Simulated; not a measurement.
HfO2 in R-3m

Space group R-3m, hexagonal axes (No. 166); a = b = 3.2619 Å, c = 14.0866 Å, α = β = 90.00°, γ = 120.00°

```csv
atom,site,symmetry,x,y,z
Hf,3a,-3m,0.0000,0.0000,0.0000
O,6c,3m,0.0000,0.0000,0.2650
```

The cell is strained by -3 % along [100]; perpendicular directions and fractional coordinates are kept.

### Question
Give the symmetry of the changed crystal and its independent sites.

### Answer
Monoclinic, point group 2/m (order 4, from 12), Pearson symbol mS6. Sites in one of the equivalent settings:

Space group C2/m (No. 12); a = 5.650 Å, b = 3.164 Å, c = 5.059 Å, α = γ = 90.00°, β = 111.85°

| atom | site | symmetry | x | y | z |
|---|---|---|---|---|---|
| Hf | 2a | 2/m | 0.0000 | 0.0000 | 0.0000 |
| O | 4i | m | 0.2350 | 0.5000 | 0.2049 |

Relaxed structure: PBE, not spin-polarised, no dispersion term. The cell is a decorated prototype, which may or may not be a known phase. Worked out with spglib and pymatgen to 0.01 Å.
